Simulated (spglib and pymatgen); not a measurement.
Space group Pnma (No. 62); a = 11.2107 Å, b = 7.4698 Å, c = 6.5906 Å, α = 90.00°, β = 90.00°, γ = 90.00°

```json
[
 {"atom": "K", "site": "8d", "symmetry": "1", "x": "0.1691", "y": "0.0013", "z": "0.5047"},
 {"atom": "Bi", "site": "4c", "symmetry": ".m.", "x": "0.0430", "y": "0.2500", "z": "0.0648"},
 {"atom": "F", "site": "4c", "symmetry": ".m.", "x": "0.2190", "y": "0.2500", "z": "0.2237"},
 {"atom": "F", "site": "8d", "symmetry": "1", "x": "0.0951", "y": "0.5446", "z": "0.1128"},
 {"atom": "F", "site": "4c", "symmetry": ".m.", "x": "0.1708", "y": "0.2500", "z": "0.8089"},
 {"atom": "F", "site": "4c", "symmetry": ".m.", "x": "0.4926", "y": "0.2500", "z": "0.0989"}
]
```

Question: Do the factor-group analysis of the Γ-point phonons.

Answer: Point group mmm, 32 atoms in the primitive cell, 96 modes. Γ = 14Ag + 10B1g + 14B2g + 10B3g + 10Au + 14B1u + 10B2u + 14B3u. Acoustic: B1u + B2u + B3u. IR active: 13B1u + 9B2u + 13B3u. Raman active: 14Ag + 10B1g + 14B2g + 10B3g. Silent: 10Au. (Labels as in phonopy's character tables, standard setting.)

Coordinates from mp-561290 of the Materials Project (computed, not measured). Worked out with spglib and pymatgen to 0.01 Å.
